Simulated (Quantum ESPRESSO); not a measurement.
# LiFeF4: parallel moments in the primitive cell

Aim: the moments that LiFeF4 holds when they start parallel.

Main program and level: Quantum ESPRESSO 7.5; PBE with U = 5.62 eV on Fe d (ortho-atomic projectors); plane waves with GBRV 1.5 PBE potentials, no spin-orbit coupling.

### 1. Starting point

Symmetry: Amm2, No. 38, orthorhombic system. Conventional cell: a = 3.036 Å, b = 6.355 Å, c = 6.609 Å, α = 90.00°, β = 90.00°, γ = 90.00°. Li has 6 F at 2.00 to 2.03 Å nearest. Fe has 6 F at 1.88 to 1.99 Å nearest. F has 1 Fe at 1.88 Å and 2 Li at 2.00 Å nearest. F has 2 Fe at 1.99 Å and 1 Li at 2.02 Å nearest. Nearest to F lie 2 Fe at 1.99 Å and 1 Li at 2.03 Å. Farther neighbours and most contacts between anions are not listed.

The cell comes from Materials Project 2023-11-01, a database of computed structures, and need not be the stable phase.

### 2. Run 1 (ferro +)

The signs are those of the starting moments on the seeded atoms, the atoms that are given a moment.

The input, pw.in:

```
&CONTROL
  calculation = 'scf'
  prefix = 'pwscf'
  outdir = './tmp'
  pseudo_dir = './pseudo'
  disk_io = 'nowf'
/
&SYSTEM
  ibrav = 0
  nat = 6
  ntyp = 3
  ecutwfc = 40
  ecutrho = 280
  nbnd = 35
  occupations = 'smearing'
  smearing = 'fd'
  degauss = 0.00367493
  nspin = 2
  starting_magnetization(1) = 0
  starting_magnetization(2) = 0.25
  starting_magnetization(3) = 0
/
&ELECTRONS
  conv_thr = 1.2d-08
  electron_maxstep = 150
  mixing_beta = 0.3
/
ATOMIC_SPECIES
Li      6.9400 li_pbe_v1.4.uspp.F.UPF
Fe     55.8450 fe_pbe_v1.5.uspp.F.UPF
F      18.9984 f_pbe_v1.4.uspp.F.UPF
CELL_PARAMETERS angstrom
   3.0359343721    0.0000000000    0.0000000000
   0.0000000000    3.1774919969    3.3047345672
   0.0000000000   -3.1774919969    3.3047345672
ATOMIC_POSITIONS crystal
Li      0.5000000000    0.9971561900    0.9971561900
Fe      0.0000000000    0.4961283000    0.4961283000
F       0.0000000000    0.7913529600    0.2003494500
F       0.5000000000    0.3023194000    0.3023194000
F       0.0000000000    0.2003494500    0.7913529600
F       0.5000000000    0.6896863600    0.6896863600
K_POINTS automatic
8 8 8 0 0 0
HUBBARD {ortho-atomic}
U Fe-3d 5.6200
```

Command:

```bash
> OMP_NUM_THREADS=1 mpirun -n 2 pw.x -nk 2 -in pw.in > pw.out
```

The log of the run:

```text
Program PWSCF v.7.5 starts

     Message from routine setup:
     using ibrav=0 with symmetry is DISCOURAGED, use correct ibrav instead

     K-points division:     npool     =       2
     Subspace diagonalization in iterative solution of the eigenvalue problem:

     G-vector sticks info
     --------------------
     sticks:   dense  smooth     PW     G-vecs:    dense   smooth      PW
     Sum        1117     629    199                34081    14723    2571

     Using Slab Decomposition

     bravais-lattice index     =            0
     lattice parameter (alat)  =       5.7371  a.u.
     unit-cell volume          =     430.2690 (a.u.)^3
     number of atoms/cell      =            6
     number of atomic types    =            3
     number of electrons       =        47.00
     number of Kohn-Sham states=           35
     kinetic-energy cutoff     =      40.0000  Ry
     charge density cutoff     =     280.0000  Ry
     scf convergence threshold =      1.2E-08
     mixing beta               =       0.3000
     number of iterations used =            8  plain     mixing
     Exchange-correlation=  SLA  PW   PBX  PBC
                           (   1   4   3   4   0   0   0)
     Hubbard projectors: ortho-atomic
     Hubbard parameters of DFT+U (Dudarev formulation) in eV:
     U(Fe-3d) =  5.6200

     Internal variables: lda_plus_u =T, lda_plus_u_kind = 0

     Internal variables: orbital_resolved =F, hub_pot_fix =F, apply_U = F

     celldm(1)=   5.737084  celldm(2)=   0.000000  celldm(3)=   0.000000
     celldm(4)=   0.000000  celldm(5)=   0.000000  celldm(6)=   0.000000

     crystal axes: (cart. coord. in units of alat)
               a(1) = (   1.000000   0.000000   0.000000 )
               a(2) = (   0.000000   1.046627   1.088540 )
               a(3) = (   0.000000  -1.046627   1.088540 )

     reciprocal axes: (cart. coord. in units 2 pi/alat)
               b(1) = (  1.000000  0.000000 -0.000000 )
               b(2) = ( -0.000000  0.477725  0.459331 )
               b(3) = (  0.000000 -0.477725  0.459331 )

     PseudoPot. # 1 for Li read from file:
     li_pbe_v1.4.uspp.F.UPF
     Pseudo is Ultrasoft, Zval =  3.0
     Generated by new atomic code, or converted to UPF format
     Using radial grid of  751 points,  5 beta functions with:
                l(1) =   0
                l(2) =   0
                l(3) =   0
                l(4) =   1
                l(5) =   1
     Q(r) pseudized with 10 coefficients,  rinner =    1.150   1.150   1.150

     PseudoPot. # 2 for Fe read from file:
     fe_pbe_v1.5.uspp.F.UPF
     Pseudo is Ultrasoft + core correction, Zval = 16.0
     Generated by new atomic code, or converted to UPF format
     Using radial grid of  861 points,  6 beta functions with:
                l(1) =   0
                l(2) =   0
                l(3) =   1
                l(4) =   1
                l(5) =   2
                l(6) =   2
     Q(r) pseudized with  8 coefficients,  rinner =    1.000   1.000   1.000
                                                       1.000   1.000

     PseudoPot. # 3 for F  read from file:
     f_pbe_v1.4.uspp.F.UPF
     Pseudo is Ultrasoft, Zval =  7.0
     Generated by new atomic code, or converted to UPF format
     Using radial grid of  799 points,  4 beta functions with:
                l(1) =   0
                l(2) =   0
                l(3) =   1
                l(4) =   1
     Q(r) pseudized with  8 coefficients,  rinner =    0.950   0.950   0.950

     atomic species   valence    mass     pseudopotential
     Li                3.00     6.94000     Li( 1.00)
     Fe               16.00    55.84500     Fe( 1.00)
     F                 7.00    18.99840     F ( 1.00)

     Starting magnetic structure
     atomic species   magnetization
     Li              0.000
     Fe              0.250
     F               0.000

      4 Sym. Ops. (no inversion) found

   Cartesian axes

     site n.     atom                  positions (alat units)
         1        Li     tau(   1) = (   0.5000000  -0.0000000   2.1708879  )
         2        Fe     tau(   2) = (   0.0000000   0.0000000   1.0801105  )
         3        F      tau(   3) = (   0.0000000   0.6185604   1.0795073  )
         4        F      tau(   4) = (   0.5000000  -0.0000000   0.6581732  )
         5        F      tau(   5) = (   0.0000000  -0.6185604   1.0795073  )
         6        F      tau(   6) = (   0.5000000  -0.0000000   1.5015017  )

     number of k points=   105  Fermi-Dirac smearing, width (Ry)=  0.0037

     Number of k-points >= 100: set verbosity='high' to print them.

     Dense  grid:    34081 G-vectors     FFT dimensions: (  32,  48,  48)

     Smooth grid:    14723 G-vectors     FFT dimensions: (  24,  36,  36)

     Check: negative core charge=   -0.000023
     Generating pointlists ...
     new r_m :   0.2715 (alat units)  1.5577 (a.u.) for type    1
     new r_m :   0.2552 (alat units)  1.4639 (a.u.) for type    2
     new r_m :   0.2552 (alat units)  1.4639 (a.u.) for type    3

     Initial potential from superposition of free atoms

     starting charge      45.5493, renormalised to      47.0000

     STARTING HUBBARD OCCUPATIONS:

     =================== HUBBARD OCCUPATIONS ===================
     ------------------------ ATOM    2 ------------------------
     Tr[ns(  2)] (up, down, total) =   5.00000  0.00000  5.00000
     Atomic magnetic moment for atom   2 =   5.00000
     [... lines left out ...]
     Number of occupied Hubbard levels =    5.0000

     Atomic wfc used for Hubbard projectors are orthogonalized

     Starting wfcs are   34 randomized atomic wfcs +    1 random wfcs

     Self-consistent Calculation

     iteration #  1     ecut=    40.00 Ry     beta= 0.30
     Davidson diagonalization with overlap
     ethr =  1.00E-02,  avg # of iterations =  5.6

     =================== HUBBARD OCCUPATIONS ===================
     ------------------------ ATOM    2 ------------------------
     Tr[ns(  2)] (up, down, total) =   4.96965  0.23914  5.20879
     Atomic magnetic moment for atom   2 =   4.73051
     [... lines left out ...]
     Number of occupied Hubbard levels =    5.2088

     total energy              =    -459.50623050 Ry
     estimated scf accuracy    <       0.58640729 Ry

     total magnetization       =     5.00 Bohr mag/cell
     absolute magnetization    =     5.00 Bohr mag/cell

     iteration #  2     ecut=    40.00 Ry     beta= 0.30
     Davidson diagonalization with overlap
     ethr =  1.25E-03,  avg # of iterations =  1.9

     total energy              =    -459.59953060 Ry
     estimated scf accuracy    <       0.06088510 Ry

     total magnetization       =     5.00 Bohr mag/cell
     absolute magnetization    =     5.00 Bohr mag/cell

     iteration #  3     ecut=    40.00 Ry     beta= 0.30
     Davidson diagonalization with overlap
     ethr =  1.30E-04,  avg # of iterations =  4.0

     total energy              =    -459.60989481 Ry
     estimated scf accuracy    <       0.02394242 Ry

     total magnetization       =     5.00 Bohr mag/cell
     absolute magnetization    =     5.00 Bohr mag/cell

     [... further iterations left out ...]

     iteration #  8     ecut=    40.00 Ry     beta= 0.30
     Davidson diagonalization with overlap
     ethr =  4.35E-08,  avg # of iterations =  1.5

     total energy              =    -459.61292849 Ry
     estimated scf accuracy    <       0.00000415 Ry

     total magnetization       =     5.00 Bohr mag/cell
     absolute magnetization    =     5.02 Bohr mag/cell

     iteration #  9     ecut=    40.00 Ry     beta= 0.30
     Davidson diagonalization with overlap
     ethr =  8.82E-09,  avg # of iterations =  1.5

     total energy              =    -459.61292864 Ry
     estimated scf accuracy    <       0.00000128 Ry

     total magnetization       =     5.00 Bohr mag/cell
     absolute magnetization    =     5.02 Bohr mag/cell

     iteration # 10     ecut=    40.00 Ry     beta= 0.30
     Davidson diagonalization with overlap
     ethr =  2.73E-09,  avg # of iterations =  2.0

     total energy              =    -459.61292903 Ry
     estimated scf accuracy    <       0.00000020 Ry

     total magnetization       =     5.00 Bohr mag/cell
     absolute magnetization    =     5.02 Bohr mag/cell

     iteration # 11     ecut=    40.00 Ry     beta= 0.30
     Davidson diagonalization with overlap
     ethr =  4.29E-10,  avg # of iterations =  2.0

     Magnetic moment per site  (integrated on atomic sphere of radius R)
     atom   1 (R=0.272)  charge=  2.1230  magn=  0.0032
     atom   2 (R=0.255)  charge= 12.6267  magn=  4.0363
     atom   3 (R=0.255)  charge=  6.2914  magn=  0.1097
     atom   4 (R=0.255)  charge=  6.2913  magn=  0.1356
     atom   5 (R=0.255)  charge=  6.2914  magn=  0.1097
     atom   6 (R=0.255)  charge=  6.2923  magn=  0.1364

     End of self-consistent calculation

     =================== HUBBARD OCCUPATIONS ===================
     ------------------------ ATOM    2 ------------------------
     Tr[ns(  2)] (up, down, total) =   4.99296  0.55718  5.55014
     Atomic magnetic moment for atom   2 =   4.43578
     [... lines left out ...]
     Number of occupied Hubbard levels =    5.5501

     Number of k-points >= 100: set verbosity='high' to print the bands.

     the Fermi energy is     4.5731 ev

!    total energy              =    -459.61292910 Ry
     estimated scf accuracy    <          7.3E-09 Ry
     smearing contrib. (-TS)   =      -0.00000000 Ry
     internal energy E=F+TS    =    -459.61292910 Ry

     The total energy is F=E-TS. E is the sum of the following terms:
     one-electron contribution =    -303.06105734 Ry
     hartree contribution      =     170.48118828 Ry
     xc contribution           =     -70.26420716 Ry
     ewald contribution        =    -256.86819370 Ry
     Hubbard energy            =       0.09934082 Ry

     total magnetization       =     5.00 Bohr mag/cell
     absolute magnetization    =     5.02 Bohr mag/cell

     convergence has been achieved in  11 iterations

=------------------------------------------------------------------------------=
   JOB DONE.
=------------------------------------------------------------------------------=
```

It took 73 s on 2 MPI ranks of Intel Xeon Platinum 8488C (Sapphire Rapids), shared host; peak memory 0.43 GiB; 2.4 min of CPU time.

Spin moment in the atom's sphere by atom:

```tsv
atom	spin moment in the atom's sphere (μB)
Li1	0.00
Fe2	4.04
F3	0.11
F4	0.14
F5	0.11
F6	0.14
```

Read from the output:

| Quantity | Value |
| --- | --- |
| smearing term TS | 8.14e-15 eV |
| magnetization | 5 μB |
| absolute magnetization | 5.019 μB |
| final state | ferromagnetic |

### 3. Start 2: no spin polarisation

pw.in, as its differences from that of step 2:

```diff
@@ -13,3 +13,3 @@
   ecutrho = 280
-  nbnd = 35
+  nbnd = 33
   occupations = 'smearing'
@@ -17,6 +17,2 @@
   degauss = 0.00367493
-  nspin = 2
-  starting_magnetization(1) = 0
-  starting_magnetization(2) = 0.25
-  starting_magnetization(3) = 0
 /
```

The log of the run:

```text
[banner, memory and clock lines left out]
Program PWSCF v.7.5 starts

     Message from routine setup:
     using ibrav=0 with symmetry is DISCOURAGED, use correct ibrav instead

     bravais-lattice index     =            0
     lattice parameter (alat)  =       5.7371  a.u.
     unit-cell volume          =     430.2690 (a.u.)^3
     number of atoms/cell      =            6
     number of atomic types    =            3
     number of electrons       =        47.00
     number of Kohn-Sham states=           33
     kinetic-energy cutoff     =      40.0000  Ry
     charge density cutoff     =     280.0000  Ry
     scf convergence threshold =      1.2E-08
     mixing beta               =       0.3000
     number of iterations used =            8  plain     mixing
     Exchange-correlation=  SLA  PW   PBX  PBC
                           (   1   4   3   4   0   0   0)
     Hubbard projectors: ortho-atomic
     Hubbard parameters of DFT+U (Dudarev formulation) in eV:
     U(Fe-3d) =  5.6200

     Internal variables: lda_plus_u =T, lda_plus_u_kind = 0

     Internal variables: orbital_resolved =F, hub_pot_fix =F, apply_U = F

     celldm(1)=   5.737084  celldm(2)=   0.000000  celldm(3)=   0.000000
     celldm(4)=   0.000000  celldm(5)=   0.000000  celldm(6)=   0.000000

     crystal axes: (cart. coord. in units of alat)
               a(1) = (   1.000000   0.000000   0.000000 )
               a(2) = (   0.000000   1.046627   1.088540 )
               a(3) = (   0.000000  -1.046627   1.088540 )

     reciprocal axes: (cart. coord. in units 2 pi/alat)
               b(1) = (  1.000000  0.000000 -0.000000 )
               b(2) = ( -0.000000  0.477725  0.459331 )
               b(3) = (  0.000000 -0.477725  0.459331 )

     PseudoPot. # 1 for Li read from file:
     li_pbe_v1.4.uspp.F.UPF
     Pseudo is Ultrasoft, Zval =  3.0

     PseudoPot. # 2 for Fe read from file:
     fe_pbe_v1.5.uspp.F.UPF
     Pseudo is Ultrasoft + core correction, Zval = 16.0

     PseudoPot. # 3 for F  read from file:
     f_pbe_v1.4.uspp.F.UPF
     Pseudo is Ultrasoft, Zval =  7.0

     atomic species   valence    mass     pseudopotential
     Li                3.00     6.94000     Li( 1.00)
     Fe               16.00    55.84500     Fe( 1.00)
     F                 7.00    18.99840     F ( 1.00)

      4 Sym. Ops. (no inversion) found

   Cartesian axes

     site n.     atom                  positions (alat units)
         1        Li     tau(   1) = (   0.5000000  -0.0000000   2.1708879  )
         2        Fe     tau(   2) = (   0.0000000   0.0000000   1.0801105  )
         3        F      tau(   3) = (   0.0000000   0.6185604   1.0795073  )
         4        F      tau(   4) = (   0.5000000  -0.0000000   0.6581732  )
         5        F      tau(   5) = (   0.0000000  -0.6185604   1.0795073  )
         6        F      tau(   6) = (   0.5000000  -0.0000000   1.5015017  )

     number of k points=   105  Fermi-Dirac smearing, width (Ry)=  0.0037

     Number of k-points >= 100: set verbosity='high' to print them.

     Dense  grid:    34081 G-vectors     FFT dimensions: (  32,  48,  48)

     Smooth grid:    14723 G-vectors     FFT dimensions: (  24,  36,  36)

     Check: negative core charge=   -0.000023

     Initial potential from superposition of free atoms

     starting charge      45.5493, renormalised to      47.0000

     STARTING HUBBARD OCCUPATIONS:

     =================== HUBBARD OCCUPATIONS ===================
     ------------------------ ATOM    2 ------------------------
     Tr[ns(  2)] =   5.00000
     [... lines left out ...]
     Number of occupied Hubbard levels =    5.0000

     Atomic wfc used for Hubbard projectors are orthogonalized

     Starting wfcs are   34 randomized atomic wfcs

     Self-consistent Calculation

     iteration #  1     ecut=    40.00 Ry     beta= 0.30
     Davidson diagonalization with overlap
     ethr =  1.00E-02,  avg # of iterations =  4.4

     =================== HUBBARD OCCUPATIONS ===================
     ------------------------ ATOM    2 ------------------------
     Tr[ns(  2)] =   5.73433
     [... lines left out ...]
     Number of occupied Hubbard levels =    5.7343

     Threshold (ethr) on eigenvalues was too large:
     Diagonalizing with lowered threshold

     Davidson diagonalization with overlap
     ethr =  8.02E-04,  avg # of iterations =  1.7

     total energy              =    -459.25622190 Ry
     estimated scf accuracy    <       0.40555149 Ry

     iteration #  2     ecut=    40.00 Ry     beta= 0.30
     Davidson diagonalization with overlap
     ethr =  8.63E-04,  avg # of iterations =  2.7

     total energy              =    -459.33524724 Ry
     estimated scf accuracy    <       0.19701557 Ry

     [... further iterations left out ...]

     iteration # 12     ecut=    40.00 Ry     beta= 0.30
     Davidson diagonalization with overlap
     ethr =  5.77E-10,  avg # of iterations =  2.0

     total energy              =    -459.36652154 Ry
     estimated scf accuracy    <       0.00000003 Ry

     iteration # 13     ecut=    40.00 Ry     beta= 0.30
     Davidson diagonalization with overlap
     ethr =  6.93E-11,  avg # of iterations =  1.4

     End of self-consistent calculation

     =================== HUBBARD OCCUPATIONS ===================
     ------------------------ ATOM    2 ------------------------
     Tr[ns(  2)] =   6.01534
     [... lines left out ...]
     Number of occupied Hubbard levels =    6.0153

     Number of k-points >= 100: set verbosity='high' to print the bands.

     the Fermi energy is     3.1347 ev

!    total energy              =    -459.36652187 Ry
     estimated scf accuracy    <          5.3E-10 Ry
     smearing contrib. (-TS)   =      -0.00348041 Ry
     internal energy E=F+TS    =    -459.36304146 Ry

     The total energy is F=E-TS. E is the sum of the following terms:
     one-electron contribution =    -304.57270021 Ry
     hartree contribution      =     171.71163362 Ry
     xc contribution           =     -69.85782363 Ry
     ewald contribution        =    -256.86819370 Ry
     Hubbard energy            =       0.22404245 Ry

     convergence has been achieved in  13 iterations
```

Elapsed: 43 s, on 2 MPI ranks; peak memory 0.3 GiB; 86 s of CPU time.

This step gave:

* smearing term TS: 0.04735 eV
* final state: non-magnetic (no spin polarisation)

### 4. Energies of the orders

An order is kept where moments of 0.15 μB or more survive with the typed signs; meshes match where a doubled cell samples the same k points as the first cell.

Orders:

```tsv
start	final state	typed order kept	energy over the lowest (meV a seeded atom)	largest site moment (μB)	net moment (μB a cell of the first run)	mesh matched	CPU time (s)
ferro +	ferromagnetic	yes	0	4.036	5	yes	145.3
no spin polarisation	non-magnetic	-	3353	0	0	yes	86.25
```

### 5. Occupations of the corrected shells in the lowest state

Occupations of the Hubbard shells:

```tsv
block	type	shell	spin	electrons	occupation numbers
2	Fe	3d	up	4.993	0.997 0.999 0.999 0.999 0.999
2	Fe	3d	down	0.5572	0.035 0.073 0.077 0.161 0.212
```

### 6. What came out

```json
{
  "state found": "ferromagnetic (from ferro +)",
  "largest site moment": "4.04 μB",
  "state without moments (under the same U)": "3353 meV a seeded atom higher"
}
```

**Reading.** Under a U the spinless run pays the Hubbard penalty of a partly filled shell, so its energy overstates what forming the moments gains. No opposed start was run, so this says nothing of the order that the crystal takes.

[Logs and program files are shortened in this print: banners, set-up blocks, solver, clock and traceback lines can be left out without a mark of their own.]

[Logs are printed without paths, hosts, clocks, repeated set-up lines and the standing remarks that a program may print on its own settings, such as how far it seeks lower states.]

[Hosts, paths, dates, database ids (printed as entryN), source tags and the programs' standing remarks are cut or masked in the printed files.]

[Where a cell is said to come from a database of computed structures, the database is the Materials Project.]
